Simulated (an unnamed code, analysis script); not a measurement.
Records of electronic-structure calculations.

## MnAs: how near to magnetism

It takes space group P6_3/mmc (No. 194, hexagonal). The conventional cell has a = 3.710 Å, b = 3.710 Å, c = 5.691 Å, α = 90.00°, β = 90.00°, γ = 120.00°. Mn has 6 As at 2.57 Å and 2 Mn at 2.85 Å nearest. Nearest to As lie 6 Mn at 2.57 Å. Farther neighbours are not listed.

| Item | Value |
| --- | --- |
| method | PBE, PAW set soft_2; collinear runs at fixed total moment and in a field on the spins (and 4 further levels or steps) |
| program | unnamed code and analysis script 1 |
| settings of one run | cutoff 420 eV, 12×12×7 k-mesh, Fermi-Dirac occupations, smearing width 0.05 eV |
| notes | The database entry behind the starting cell differs from later determinations by our own check (0.1 to 0.3 % short, probably kX units). The program’s warnings: given order left, look outside group and minimisation memory short. |
| state of the free run | ferromagnetic |
| net moment of the free run | 6.25 μB |
| energy of the free run from the state without spin | -1587 meV a cell |
| lowest of the fixed moments tried | M = 6.318 μB, -1587 meV |
| dM/dB between 0 and 300 T | 0.209 μB a cell per 1000 T |

At this level the system is magnetic: the free run keeps 3.14 μB on the largest site. No other order was typed. Among the fixed moments, E(M) falls 1587 meV below the state without spin and is lowest near 6.318 μB on this grid.

Wall times in the study that this comes from, which may hold more runs than are used here (unnamed code, MnAs, 4 atoms), on shared hosts:

| run | level | k-mesh | cutoff | hardware | runs | wall time |
| --- | --- | --- | --- | --- | --- | --- |
| SCF (altered settings) | PBE, spin-polarised | 12×12×7 | 250 eV | 2 threads of Arm Neoverse N1 | 1 | 15 s |
| SCF | PBE, spin-polarised | 10×10×6 | 420 eV | 1 thread of Arm Neoverse N1 | 1 | 51 s |
| SCF, from a saved state | PBE, spin-polarised | 12×12×7 | 420 eV | 2 threads of Arm Neoverse N1 | 1 | 17 s |
| SCF | PBE | 12×12×7 | 420 eV | 1 thread of Arm Neoverse N1 | 2 | 14 to 15 s each |
| SCF | PBE, spin-polarised | 12×12×7 | 420 eV | 1 thread of Arm Neoverse N1 | 13 | 43 s to 11 min each |

Each time is that of one step. Some steps read the files of earlier runs, which need not all be listed here.

[Hosts, paths, dates, database ids (printed as entryN), source tags and the programs' standing remarks are cut or masked in the printed files.]
